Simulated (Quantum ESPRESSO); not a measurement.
## An isovalent swap in NaH: field gradients

Host, cell and atoms relaxed with PBE and no dispersion term (field gradients by PBE PAW (JTH datasets; density from pw.x of a modified build of Quantum ESPRESSO, gradients reconstructed from it by a script), 30 Ha, k-mesh 5×5×5 through Γ):

```json
[
 {"site": "Na (atoms 1, 3, 5, 7)", "site symmetry": "m-3m", "Vzz (a.u.)": "0", "η_Q": "–", "∣C_Q∣ (MHz)": "0 (²³Na)"},
 {"site": "H (atoms 2, 4, 6, 8)", "site symmetry": "m-3m", "Vzz (a.u.)": "0", "η_Q": "–", "∣C_Q∣ (MHz)": "0 (²H)"}
]
```

Its cell: a = b = c = 4.8020 Å, α = β = γ = 90.00°.

Changed cell (atom 1 is the new one; 30 Ha, k-mesh 5×5×5 through Γ):

```
CELL_PARAMETERS angstrom
      4.67725     0.00000     0.00000
      0.00000     4.67725     0.00000
      0.00000     0.00000     4.67725
ATOMIC_POSITIONS crystal
  Li 0.00000 0.00000 0.00000
  H  0.50000 0.00000 0.00000
  Na 0.00000 0.50000 0.50000
  H  0.50000 0.50000 0.50000
  Na 0.50000 0.00000 0.50000
  H  0.00000 0.00000 0.50000
  Na 0.50000 0.50000 0.00000
  H  0.00000 0.50000 0.00000
```
The cell was made here from a computed Materials Project entry: one of 4 Na replaced by Li, cell and atoms relaxed (PBE without dispersion, pw.x of Quantum ESPRESSO, symmetry kept). The parent is NaH in Fm-3m; whether this form has been observed was not checked. The swapped cell is a model, not a known phase. Stability against distortions was not tested.

Quadrupole moments taken as inputs (sizes, barn, from the tables of PySCF and pymatgen): ²³Na 0.104, ²H 0.00286, ⁷Li 0.0401.

Convention: |Vzz| is the largest principal value, η_Q = (Vxx − Vyy)/Vzz, |C_Q| = |eQVzz/h|. Cores are frozen.

Task: What do the sites of the changed cell show?

Result: 
| site | distance to atom 1 (Å) | Vzz (a.u.) | η_Q | ∣C_Q∣ (MHz) |
|---|---|---|---|---|
| Li (atom 1) | – | 0 | – | 0 |
| H1 (atoms 2, 6, 8) | 2.34 | under 0.02 | – | under 0.013 |
| Na (atoms 3, 5, 7) | 3.31 | under 0.02 | – | under 0.49 |
| H2 (atom 4) | 4.05 | 0 | – | 0 |
The swap repeats in every cell, so this is an ordered compound and not a dilute impurity.
